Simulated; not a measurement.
Density of states of Sr2ZnWO6 (P1, 10 atoms in the cell).

```yaml
crystal:
  lattice:
    - [-2.83117, 2.83117, 4.08084]
    - [2.83117, -2.83117, 4.08084]
    - [2.83117, 2.83117, -4.08084]
  atoms:
    - { symbol: Sr, position: [0.24541, 0.74938, 0.50003] }
    - { symbol: Sr, position: [0.74646, 0.24337, 0.49583] }
    - { symbol: Zn, position: [0.51195, 0.49849, 0.00166] }
    - { symbol: W, position: [0.99613, 0.00107, 0.99230] }
    - { symbol: O, position: [0.80535, 0.71975, 0.51845] }
    - { symbol: O, position: [0.19694, 0.28978, 0.48465] }
    - { symbol: O, position: [0.71651, 0.19724, 0.90903] }
    - { symbol: O, position: [0.28608, 0.80458, 0.09570] }
    - { symbol: O, position: [0.24068, 0.23969, 0.00347] }
    - { symbol: O, position: [0.75450, 0.75665, 0.99889] }
```

Computed with PBEsol, default PAW files made with PBE (plane waves).

SCF settings: kpoints.mp_grid.grid = 4 4 4; kpoints.mp_grid.shift = 0.5 0.5 0.5; hamiltonian.xc = pbesol; hamiltonian.pseudopotentials = {kind: paw} (the program's default PAW files); scf.occupations.method = fixed. Keys of the DOS step: output.dos.nscf_kmesh.grid = 8 8 8.

The starting cell comes from a database of computed structures (which also holds hypothetical and non-ambient phases and stackings), without a prior relaxation at this level. Its atoms were displaced at random from the sites of space group no. 87. Spin-orbit coupling is off.

Total DOS (both spins), as means of the tabulated values in each energy bin; the zero is the program's Fermi level or highest filled level, and the curve is cut to this window:

(E (eV), states/eV/cell): (-7.80, 0.00); (-7.40, 0.00); (-7.00, 0.00); (-6.60, 0.00); (-6.20, 0.00); (-5.80, 2.02); (-5.40, 5.40); (-5.00, 7.79); (-4.60, 8.47); (-4.20, 11.8); (-3.80, 12.3); (-3.40, 6.19); (-3.00, 4.43); (-2.60, 1.60); (-2.20, 5.85); (-1.80, 8.86); (-1.40, 11.5); (-1.00, 8.58); (-0.60, 10.8); (-0.20, 9.40); (0.20, 0.00); (0.60, 0.00); (1.00, 0.00); (1.40, 0.00); (1.80, 0.00); (2.20, 0.00); (2.60, 0.00); (3.00, 7.41); (3.40, 7.56); (3.80, 0.03)

The gap on the SCF mesh is 2.92 eV.

Keys are those of the program.
